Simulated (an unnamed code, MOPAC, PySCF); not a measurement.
Reaction (SMILES): COB(C)C + 4 [H][H] (H2) -> B (BH3) + 3 C (CH4) + O (H2O)

Wanted: energy of full hydrogenation (enthalpy at 298 K), in kcal/mol. Set-up: LANL2DZ all-electron up to Ne; no spin-orbit coupling; 6-311+G** with 5d; six Cartesian d functions in 6-31G* and its kin unless marked 5d; frozen cores in correlated levels; dispersion terms only where a functional's name holds one; non-relativistic. Basis-set limits of correlation are two-point, X^-3; Hartree-Fock from the larger set. Ab initio and DFT rows: single points at B3LYP-D3(BJ) geometries (unnamed code), with unscaled harmonic terms from B3LYP/6-31G* (unnamed code) at its own minima. Semi-empirical rows: MOPAC heats of formation at their own minima for 298 K.

Coupled cluster (unnamed code) is a level with limits of its own, used here on species with T1 under 0.025 (0.045 for open shells) and stable references: CCSD(T)/CBS(cc-pVTZ,cc-pVQZ).

Value to compare with, CCSD(T)/CBS(cc-pVTZ,cc-pVQZ) (unnamed code): 5.1 kcal/mol.

```json
[
 {"level": "MNDO", "program": "MOPAC", "energy of full hydrogenation (enthalpy at 298 K) (kcal/mol)": "11.6", "difference": "6.5"},
 {"level": "HF/3-21G", "program": "unnamed code", "energy of full hydrogenation (enthalpy at 298 K) (kcal/mol)": "7.1", "difference": "2.0"},
 {"level": "PBE/LANL2DZ", "program": "unnamed code", "energy of full hydrogenation (enthalpy at 298 K) (kcal/mol)": "7.7", "difference": "2.6"},
 {"level": "PBE/6-31G*", "program": "unnamed code", "energy of full hydrogenation (enthalpy at 298 K) (kcal/mol)": "17.2", "difference": "12.1"},
 {"level": "PBE/6-311+G**", "program": "unnamed code", "energy of full hydrogenation (enthalpy at 298 K) (kcal/mol)": "5.1", "difference": "0.0"},
 {"level": "B3LYP/STO-3G", "program": "unnamed code", "energy of full hydrogenation (enthalpy at 298 K) (kcal/mol)": "46.5", "difference": "41.4"},
 {"level": "B3LYP/6-31G*", "program": "unnamed code", "energy of full hydrogenation (enthalpy at 298 K) (kcal/mol)": "10.1", "difference": "5.0"},
 {"level": "B3LYP/6-31G**", "program": "unnamed code", "energy of full hydrogenation (enthalpy at 298 K) (kcal/mol)": "7.5", "difference": "2.4"},
 {"level": "B3LYP/def2-SVP", "program": "unnamed code", "energy of full hydrogenation (enthalpy at 298 K) (kcal/mol)": "10.1", "difference": "5.0"},
 {"level": "B3PW91/6-31G* (5d)", "program": "PySCF", "energy of full hydrogenation (enthalpy at 298 K) (kcal/mol)": "10.2", "difference": "5.1"},
 {"level": "r2SCAN-D4/def2-TZVPD", "program": "unnamed code + dftd4", "energy of full hydrogenation (enthalpy at 298 K) (kcal/mol)": "9.8", "difference": "4.7"},
 {"level": "PBE0/def2-TZVPD", "program": "unnamed code", "energy of full hydrogenation (enthalpy at 298 K) (kcal/mol)": "3.2", "difference": "-1.9"}
]
```

Among the 10 habitual levels, B3LYP/STO-3G lies farthest from CCSD(T)/CBS(cc-pVTZ,cc-pVQZ) (unnamed code) (41.4 kcal/mol) and PBE/6-311+G** nearest (0.0); 9 of 10 lie above it, and their mean absolute difference is 8.2 kcal/mol, the median 5.0. One case shows no general order.

The levels are drawn from those run, B3LYP/6-31G* more often than the rest, none by its result; left out are runs that failed, that the program found above a lower state of the same kind, or whose <S^2> lies over 0.5 above the pure value.
